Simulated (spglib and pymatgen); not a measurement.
Na4Eu(SiTe3)2 structure problem

Space group C2 (No. 5); a = 7.732 Å, b = 13.366 Å, c = 8.517 Å, α = 90.00°, β = 107.65°, γ = 90.00°

| atom | site | symmetry | x | y | z |
|---|---|---|---|---|---|
| Na | 2a | 2 | 0.0000 | 0.6680 | 0.0000 |
| Na | 2a | 2 | 0.0000 | 0.3318 | 0.0000 |
| Na | 2a | 2 | 0.0000 | 0.0001 | 0.0000 |
| Na | 2b | 2 | 0.5000 | 0.3335 | 0.5000 |
| Eu | 2b | 2 | 0.5000 | 0.6665 | 0.5000 |
| Si | 4c | 1 | 0.4525 | 0.0000 | 0.3543 |
| Te | 4c | 1 | 0.2328 | 0.5003 | 0.2583 |
| Te | 4c | 1 | 0.2626 | 0.1563 | 0.2565 |
| Te | 4c | 1 | 0.2363 | 0.3433 | 0.7438 |

Q: Compute the powder pattern for Cu Kα radiation (λ = 1.54184 Å).

A: Simulated powder pattern, Cu Kα, λ = 1.54184 Å (kinematic, ideal powder, no thermal factors, no anomalous dispersion; the 30 strongest lines at most, above 1 %, up to 2θ = 90°):

```
2θ (°)  I/Imax (%)             hkl
------  ----------  --------------
10.90           12           (001)
13.72          6.4           (110)
15.10          4.9        (-1 1 1)
21.90           22           (002)
22.58          5.0        (-1 1 2)
24.16           13           (200)
24.18           25        (-1 3 1)
27.32           50        (-2 0 2)
27.36          100           (131)
37.63           56  (-1 3 3)+(202)
40.43           36        (-3 3 1)
40.49           18           (060)
43.98          7.5           (133)
44.66           11           (004)
46.44          5.0        (-3 3 3)
46.46          5.0           (331)
46.51          5.0           (062)
49.48          8.9           (400)
49.54           18        (-2 6 2)
56.37          5.1        (-4 0 4)
56.46           10           (262)
61.79          7.7        (-3 3 5)
61.82          7.8           (333)
61.85          7.8           (064)
65.72          6.8        (-5 3 3)
65.78          6.9           (460)
65.85          6.9           (191)
66.00          7.5           (135)
71.67          4.6           (531)
73.61          5.1        (-3 9 1)
```

Coordinates from mp-1221196 of the Materials Project (computed, not measured). Analysis: spglib and pymatgen, 0.01 Å.
